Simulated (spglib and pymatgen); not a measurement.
PrDy3: hexagonal, a = 7.3126 Å, b = 7.3126 Å, c = 5.8343 Å, α = 90.00°, β = 90.00°, γ = 120.00°.

Q: Give the spacings of the planes (0 -1 3) and (2 1 -1) and the angle between them.

A: d(0 -1 3) = 1.859 Å, d(2 1 -1) = 2.214 Å, angle between normals 124.6°; both lie in the zone [-1 3 1].

Q: Compute d for (032) and (112) and their interplanar angle.

A: d(032) = 1.710 Å, d(112) = 2.280 Å, angle between normals 26.4°; both lie in the zone [4 2 -3].

Q: Compute d for (1 1 -2) and (3 -1 3) and their interplanar angle.

A: d(1 1 -2) = 2.280 Å, d(3 -1 3) = 1.509 Å, angle between normals 110.4°; both lie in the zone [1 -9 -4].

Coordinates from mp-1186524 of the Materials Project (computed, not measured). (spglib and pymatgen; tolerance 0.01 Å.)
